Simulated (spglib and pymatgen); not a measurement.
Cs2NaSmCl6 structure problem

Given:

```xyz
10
Lattice="0.0000 5.4287 5.4287 5.4287 0.0000 5.4287 5.4287 5.4287 0.0000" Properties=species:S:1:pos:R:3 pbc="T T T"
Cs     8.1430     8.1430     8.1430
Cs     2.7143     2.7143     2.7143
Na     5.4287     5.4287     5.4287
Sm     0.0000     0.0000     0.0000
Cl     2.6889     5.4287     5.4287
Cl     8.1684     5.4287     5.4287
Cl     5.4287     2.6889     5.4287
Cl     5.4287     8.1684     5.4287
Cl     5.4287     5.4287     2.6889
Cl     5.4287     5.4287     8.1684
```

Question: Determine the space group and list the independent atoms.

Answer: Cubic, point group m-3m, Pearson symbol cF40; the primitive cell holds 10 atoms. Sites, in one of the equivalent choices of origin:

Space group Fm-3m (No. 225); a = b = c = 10.857 Å, α = β = γ = 90.00°

```
atom  site  symmetry       x       y       z
----  ----  --------  ------  ------  ------
Cs      8c      -43m  0.2500  0.2500  0.2500
Na      4b      m-3m  0.5000  0.5000  0.5000
Sm      4a      m-3m  0.0000  0.0000  0.0000
Cl     24e      4m.m  0.0000  0.0000  0.2477
```

Coordinates from mp-580541 of the Materials Project (computed, not measured). Analysis: spglib and pymatgen, 0.01 Å.
